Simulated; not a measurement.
Bond length: PBE against PBE0 for 11 species with Ga–H bonds (Å; each level at its own relaxed geometries; where no basis is named, def2-TZVP; DFT functionals carry a dispersion term only where D3 is named).

```csv
species,quantity,PBE
"CH6GaN, [CH3][GaH][NH2] (Cs), singlet",mean Ga–H bond,1.574
"Ga2H3N, [Ga][NH][GaH2] (Cs), singlet",mean Ga–H bond,1.574
"C2H6GaN (SMILES C/N=[CH]\[GaH2]), singlet",mean Ga–H bond,1.583
"C3H9Ga (SMILES C[CH](C)[GaH2]), singlet",mean Ga–H bond,1.587
"C2H8GaN (SMILES C[N](C)[GaH2]), singlet",mean Ga–H bond,1.569
"Ga2H2O2, [OH][GaH][O][Ga] (Cs), singlet",mean Ga–H bond,1.563
"Ga2H4O2 (SMILES [OH][GaH][O][GaH2]), singlet",mean Ga–H bond,1.567
"C3H5Ga (SMILES [GaH2][CH]1C=C1), singlet",mean Ga–H bond,1.586
"GaH(CH3)2, singlet",mean Ga–H bond,1.590
"Ga2(mu-F)2H4, singlet",mean Ga–H bond,1.561
"C3H10Ga2 (SMILES [CH3][GaH][C@@H](C)[GaH2]), singlet",mean Ga–H bond,1.586
```

**Question.** In which direction, and by how much, should these PBE values differ from PBE0?

**Answer.** Over these rows PBE lies above PBE0 in 11 and below it in 0. Mean signed difference +0.009 Å (median +0.009), mean absolute 0.009 Å. Range: +0.007 (CH6GaN, [CH3][GaH][NH2] (Cs), singlet) to +0.011 (C2H6GaN (SMILES C/N=[CH]\[GaH2]), singlet); nearest: CH6GaN, [CH3][GaH][NH2] (Cs), singlet; C2H8GaN (SMILES C[N](C)[GaH2]), singlet.

| species | quantity | PBE | PBE0 | PBE − PBE0 |
|---|---|---|---|---|
| CH6GaN, [CH3][GaH][NH2] (Cs), singlet | mean Ga–H bond | 1.574 | 1.567 | +0.007 |
| C2H8GaN (SMILES C[N](C)[GaH2]), singlet | mean Ga–H bond | 1.569 | 1.562 | +0.007 |
| Ga2H3N, [Ga][NH][GaH2] (Cs), singlet | mean Ga–H bond | 1.574 | 1.566 | +0.008 |
| Ga2H4O2 (SMILES [OH][GaH][O][GaH2]), singlet | mean Ga–H bond | 1.567 | 1.559 | +0.008 |
| Ga2(mu-F)2H4, singlet | mean Ga–H bond | 1.561 | 1.552 | +0.008 |
| Ga2H2O2, [OH][GaH][O][Ga] (Cs), singlet | mean Ga–H bond | 1.563 | 1.554 | +0.009 |
| C3H5Ga (SMILES [GaH2][CH]1C=C1), singlet | mean Ga–H bond | 1.586 | 1.576 | +0.009 |
| GaH(CH3)2, singlet | mean Ga–H bond | 1.590 | 1.581 | +0.009 |
| C3H10Ga2 (SMILES [CH3][GaH][C@@H](C)[GaH2]), singlet | mean Ga–H bond | 1.586 | 1.577 | +0.009 |
| C3H9Ga (SMILES C[CH](C)[GaH2]), singlet | mean Ga–H bond | 1.587 | 1.577 | +0.010 |
| C2H6GaN (SMILES C/N=[CH]\[GaH2]), singlet | mean Ga–H bond | 1.583 | 1.572 | +0.011 |

PBE0 is itself an approximate functional, so these are differences between two approximations. How the rows were picked: each rests on the lowest structure that PBE0 found for a species, here main-group singlets alone whose bonds of this kind lie within 0.06 Å of each other, and only if it has the bonds drawn (isomer and cluster sets apart). 12 such values of this class stand on points that pass the checks (modes over 15 cm⁻¹, clear bonding, no singlet with degenerate open orbitals and, where defined, T1 under 0.022 for singlets or 0.03 for open shells and <S²> within 0.1 of the pure value); species with a large T1 in CCSD(T) are not taken. For 12 of them PBE reaches like points (same bonds, angles within 12°, torsions within 30°, angle sums at three-coordinate atoms within 8°) that pass too. These 11, one a species, are a random draw from those not tabulated elsewhere. Differences are taken before rounding.

C2H6GaN (SMILES C/N=[CH]\[GaH2]), singlet, C3H9Ga (SMILES C[CH](C)[GaH2]), singlet, C3H5Ga (SMILES [GaH2][CH]1C=C1), singlet: The multiplicity was held at 1; other spin states were not compared, and one may lie lower.
